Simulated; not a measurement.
# A defect in a wire: armchair graphene nanoribbon (N = 6, H edges), B and B in place of neighbours C and C, part 2 of 4

Wanted: the relaxed defect and the transmission past it, beside the channels of the perfect wire.

DFT PBE, plane waves, PAW; relaxation of a wire's period (the session's first sound run).

So far. Step 2 (The relaxed wire): The cell's length comes to 4.312 Å with spin left out.

**3. The perfect wire**

This step: DFT PBE, plane waves, PAW; channels and complex bands of a perfect wire.

At the relaxed period the Bloch states of the perfect wire are found at each energy: those that move forward count the open channels, and those that decay describe how a disturbance dies away inside the wire itself. An energy step of 0.035 eV is under the 0.039 eV that the program asks for its thermal average at 300 K.

input.yaml reads:

```yaml
crystal:
  lattice:
    - [15.002, 0.0, 0.0]
    - [0.0, 7.0, 0.0]
    - [0.0, 0.0, 4.3118171756]
  atoms:
    - { symbol: C, position: [0.296865116, 0.5, 0.007077224] }
    - { symbol: C, position: [0.458616958, 0.5, 0.000435019] }
    - { symbol: C, position: [0.623195498, 0.5, 0.998311204] }
    - { symbol: C, position: [0.296865116, 0.5, 0.326256109] }
    - { symbol: C, position: [0.458616958, 0.5, 0.332898314] }
    - { symbol: C, position: [0.623195498, 0.5, 0.33502213] }
    - { symbol: H, position: [0.767085672, 0.5, 0.38817803] }
    - { symbol: H, position: [0.232914328, 0.5, 0.445155303] }
    - { symbol: C, position: [0.376804502, 0.5, 0.498311204] }
    - { symbol: C, position: [0.541383042, 0.5, 0.500435019] }
    - { symbol: C, position: [0.703134884, 0.5, 0.507077224] }
    - { symbol: C, position: [0.376804502, 0.5, 0.83502213] }
    - { symbol: C, position: [0.541383042, 0.5, 0.832898314] }
    - { symbol: C, position: [0.703134884, 0.5, 0.826256109] }
    - { symbol: H, position: [0.232914328, 0.5, 0.88817803] }
    - { symbol: H, position: [0.767085672, 0.5, 0.945155303] }
kpoints:
  mp_grid: { grid: [1, 1, 19] }
scf:
  occupations: { method: fermi_dirac, width: 0.05 }
hamiltonian:
  xc: pbe
output:
  transmission:
    e_range: [-1.26, 1.26]
    de: 0.035
    kmesh: [1, 1]
    reduced_basis: true
    leads: [[0, 0]]
basis:
  ecutwfc: "350 eV"
```

Launch:

```
dft run input.yaml --threads 4 --pin off --max-ram 16384MiB --backend cpu --events-out ev --progress --plain --runs-dir out
```

Numbers of over 12 decimals in the logs are rounded to 6 here.

The program printed:

```text
Warning: basis.ecutwfc = 350 eV is below the records' recommended 420 eV, and the density's cutoff is lower with it unless basis.ecutrho_ratio is high enough to keep the records' density cutoff: compare with a run at a higher cutoff
[...]
Crystal: 16 atoms, lattice volume = 452.801 Å³
Basis set: ecut = 350 eV, 6745 PW (Γ)
Bands: 42, of which v1, the nominal top of the filled ones, is band 26 counted from 1 (25 counted from 0)
Symmetry: 8 space group operations
[...]
k-points: 10 of 19
[...]
SCF iter   1: F=—  HF=-3074.216699 eV  |F-HF|=—  |Δ(HF+E_count)|=         —  Δρ=2.85e-3  dr2=1.03e-1  ethr=1.77e-3  ⟨swp⟩=9.7  Hψ=2523  notcnv=0  defer=51
[...]
SCF iter   7: F=-3074.200172 eV  HF=-3074.200172 eV  |F-HF|=4.19e-8  |Δ(HF+E_count)|=   6.94e-7  Δρ=3.90e-6  dr2=4.03e-8  ethr=1.92e-10  ⟨swp⟩=18.5  Hψ=2780  notcnv=0
SCF 1 converged in 7 iterations: F = -3074.200172 eV  dr2 = 4.03e-8
[...]
transmission: 8 of 8 steps passed
Second SCF, for the conductance: iteration 1, dr2 6.153e-8 eV
Second SCF, for the conductance: iteration 2, dr2 1.789e-8 eV
Second SCF, for the conductance: iteration 3, dr2 3.442e-9 eV
transmission: 8 of 8 steps passed
SCF converged after 7 iterations
Free energy (F): -3074.200172 eV
[...]
Internal energy: -3074.200170 eV  (E = F + TS)
E sigma→0 (E₀):  -3074.200171 eV
Entropy (-TS):   -0.000002 eV (-0.000 meV/atom)
Fermi energy:    -1.152799 eV
[...]
--- Band table (eV; the first three rows and the last of 10) ---
  k-point 0: bands = [... 22 lower, -4.5078, -3.0468, -2.7480, -1.7089, -0.5966, 0.4210, 0.5660, 1.5544, ... 12 higher]
  k-point 1: bands = [... 22 lower, -4.5435, -3.1549, -2.7581, -1.8990, -0.4083, 0.5471, 0.5570, 1.5758, ... 12 higher]
  k-point 2: bands = [... 22 lower, -4.6462, -3.4386, -2.7915, -2.2884, -0.0201, 0.5337, 0.8866, 1.6400, ... 12 higher]
  k-point 9: bands = [... 22 lower, -5.5311, -5.2154, -3.9654, -3.7686, 1.0297, 1.2587, 3.0878, 3.2722, ... 12 higher]
--- Transmission ---
  basis      : 769 plane waves across, 8 finite elements along
  points     : 1, standing for a mesh of 1 x 1
  filling    : by a second SCF (3 iterations) under fermi_dirac of width 0.025852 eV on a mesh of 1 x 1 x 47, whose Fermi level is -1.152973 eV
  energies   : 73 from -1.260000 to 1.260000 eV about the Fermi level, 0.035000 eV apart; the leads are filled to 0.000000 eV, and channels, transmission and decay are at 0.000000 eV
  crystal 0  : C12H4, at the sites [0, 0], period 4.3118 Å: whole cells are its period
    offset         : up to 0.0000 Å between an atom of the period and one for which it stands
    filled         : 9.1 meV over the level at which it is neutral
    channels       : 0.000000e0 a spin
    conductance    : 6.9145e4 S/m² at 300 K; may be off by some 0.0 % by where its bands' edges are placed, 5.8 % from the distance to neutral
    slowest decay  : 0.0857 /Å at (0.0000, 0.0000)
```

It took 19 min on 4 threads of Arm Neoverse V1, shared host; peak memory 5.2 GiB.

Numbers from this step:

```yaml
channels_at_the_energy_nearest_the_fermi_level_one_spin: 0
conductance_of_the_lead_as_this_run_defines_it: 9.37e-10 G₀
slowest_decay_in_the_lead_at_the_energy_nearest_the_fermi_level: 0.0857 Å⁻¹
band_gap: 1.112 eV
```

Table of open channels of the lead, one spin by energy, zero at the Fermi level:

| energy (eV) | open channels of the lead, one spin |
| --- | --- |
| -1.190 | 1 |
| -1.085 | 1 |
| -1.015 | 1 |
| -0.910 | 1 |
| -0.805 | 1 |
| -0.700 | 1 |
| -0.595 | 1 |
| -0.490 | 0 |
| -0.385 | 0 |
| -0.315 | 0 |
| -0.210 | 0 |
| -0.105 | 0 |
| 0.000 | 0 |
| 0.105 | 0 |
| 0.210 | 0 |
| 0.315 | 0 |
| 0.385 | 0 |
| 0.490 | 0 |
| 0.595 | 1 |
| 0.700 | 1 |
| 0.805 | 1 |
| 0.910 | 1 |
| 1.015 | 1 |
| 1.085 | 1 |
| 1.190 | 1 |

The slowest values at each energy, most degenerate partners merged, listed up to 1.5 1/Å. The Im kz of the slowest decaying states by energy, zero at the Fermi level:

```
energy (eV)  decay 1 (Å⁻¹)  decay 2 (Å⁻¹)  decay 3 (Å⁻¹)  decay 4 (Å⁻¹)
     -1.190          0.170          0.468          0.479          0.486
     -1.085          0.178          0.473          0.486          0.495
     -1.015          0.182          0.476          0.489          0.500
     -0.910          0.188          0.480          0.495          0.506
     -0.805          0.193          0.484          0.500          0.509
     -0.700          0.197          0.487          0.505          0.511
     -0.595          0.200          0.491          0.509          0.512
     -0.490         0.0433          0.202          0.494          0.511
     -0.385         0.0633          0.204          0.497          0.509
     -0.315         0.0717          0.204          0.498          0.507
     -0.210         0.0800          0.204          0.501          0.503
     -0.105         0.0844          0.204          0.498          0.503
      0.000         0.0857          0.202          0.492          0.505
      0.105         0.0839          0.200          0.485          0.507
      0.210         0.0789          0.197          0.477          0.509
      0.315         0.0698          0.194          0.468          0.510
      0.385         0.0607          0.191          0.461          0.511
      0.490         0.0381          0.186          0.450          0.512
      0.595          0.180          0.438          0.513          0.535
      0.700          0.173          0.424          0.513          0.536
      0.805          0.166          0.408          0.514          0.536
      0.910          0.156          0.391          0.514          0.536
      1.015          0.146          0.371          0.514          0.535
      1.085          0.138          0.356          0.514          0.535
      1.190          0.123          0.331          0.513          0.534
```

By hand: a barrier of this wire, of length L, would pass T ∝ exp(−2κL) at this energy; with κ = 0.0857 Å⁻¹ one decade takes ln 10 / (2κ) = 13.4 Å.

At the computed energy nearest the Fermi level there are 0 channels a spin, and the thermal average gives 9.4e-10 G₀; the gap is 1.11 eV.

[end of part 2 of 4]

[Logs are printed without paths, hosts, clocks, repeated set-up lines and the standing remarks that a program may print on its own settings, such as how far it seeks lower states.]

[Hosts, paths, dates, database ids (printed as entryN), source tags and the programs' standing remarks are cut or masked in the printed files.]
